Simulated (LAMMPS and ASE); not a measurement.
Interatomic potentials scored against PBE on 5 thermal frames of Ge64 melt, 64 atoms, from DFT MD at 1700 K and 0 GPa (started from the melt; by its diffusion the run was liquid).

Reference: DFT, PBE, plane waves, the unnamed code's default PAW set, run with the unnamed code at one k-point, whose own sampling error enters the misses (most for metals); rms force 0.67 eV/Å, static pressure -0.4 GPa, which carries the basis error of a finite cutoff. Potentials ran in LAMMPS and ASE. The MPtrj networks were trained on PBE and PBE+U, and their training set holds relaxations of crystals, many of these compositions among them. Potentials trained on another functional, or fitted to measurement, also carry the gap between that and the reference.

- CHGNet 0.3.0: CHGNet 0.3.0, trained on MPtrj (PBE and PBE+U)
- fitted Lennard-Jones: Lennard-Jones 12-6 pair potential, with sigma and epsilon fitted to these very forces
- Ge.tersoff: classical MD, LAMMPS pair style tersoff, file Ge.tersoff
- SNAP Ge_Zuo_JPCA2020.quadratic.snap: classical MD, LAMMPS pair style snap, file Ge_Zuo_JPCA2020.quadratic.snap
- CHGNet r2SCAN: CHGNet transfer-learned on r2SCAN data
- SiCGe.tersoff-Si(D)-Ge: classical MD, LAMMPS pair style tersoff, file SiCGe.tersoff (SiCGe.tersoff-Si(D)-Ge)
- SevenNet-0: SevenNet-0, trained on MPtrj
- SNAP Ge_Zuo_JPCA2020.snap: classical MD, LAMMPS pair style snap, file Ge_Zuo_JPCA2020.snap
- SevenNet-l3i5: SevenNet-l3i5, trained on MPtrj

```json
[
 {"potential": "CHGNet 0.3.0", "force RMSE (eV/Å)": "0.31", "RMSE over rms force": "0.46", "force correlation": "0.94", "relative energy RMSE (meV/atom)": "7.5", "static pressure miss (GPa)": "-1.1"},
 {"potential": "fitted Lennard-Jones", "force RMSE (eV/Å)": "0.25", "RMSE over rms force": "0.37", "force correlation": "0.93", "relative energy RMSE (meV/atom)": "14", "static pressure miss (GPa)": "+2.3"},
 {"potential": "Ge.tersoff", "force RMSE (eV/Å)": "2.8", "RMSE over rms force": "4.08", "force correlation": "0.45", "relative energy RMSE (meV/atom)": "84", "static pressure miss (GPa)": "-24.2"},
 {"potential": "SNAP Ge_Zuo_JPCA2020.quadratic.snap", "force RMSE (eV/Å)": "0.28", "RMSE over rms force": "0.41", "force correlation": "0.94", "relative energy RMSE (meV/atom)": "7.4", "static pressure miss (GPa)": "+2.7"},
 {"potential": "CHGNet r2SCAN", "force RMSE (eV/Å)": "0.55", "RMSE over rms force": "0.82", "force correlation": "0.58", "relative energy RMSE (meV/atom)": "11", "static pressure miss (GPa)": "?"},
 {"potential": "SiCGe.tersoff-Si(D)-Ge", "force RMSE (eV/Å)": "2.2", "RMSE over rms force": "3.26", "force correlation": "0.60", "relative energy RMSE (meV/atom)": "59", "static pressure miss (GPa)": "?"},
 {"potential": "SevenNet-0", "force RMSE (eV/Å)": "0.18", "RMSE over rms force": "0.27", "force correlation": "?", "relative energy RMSE (meV/atom)": "5.8", "static pressure miss (GPa)": "-0.8"},
 {"potential": "SNAP Ge_Zuo_JPCA2020.snap", "force RMSE (eV/Å)": "0.39", "RMSE over rms force": "0.58", "force correlation": "0.84", "relative energy RMSE (meV/atom)": "14", "static pressure miss (GPa)": "+6.4"},
 {"potential": "SevenNet-l3i5", "force RMSE (eV/Å)": "0.18", "RMSE over rms force": "0.27", "force correlation": "0.96", "relative energy RMSE (meV/atom)": "4.2", "static pressure miss (GPa)": "?"}
]
```

**Question.** Fill in the missing entries.

**Answer.** 
- SevenNet-0, force correlation: 0.96
- CHGNet r2SCAN, static pressure miss (GPa): -3.3
- SiCGe.tersoff-Si(D)-Ge, static pressure miss (GPa): -13.6
- SevenNet-l3i5, static pressure miss (GPa): -0.9
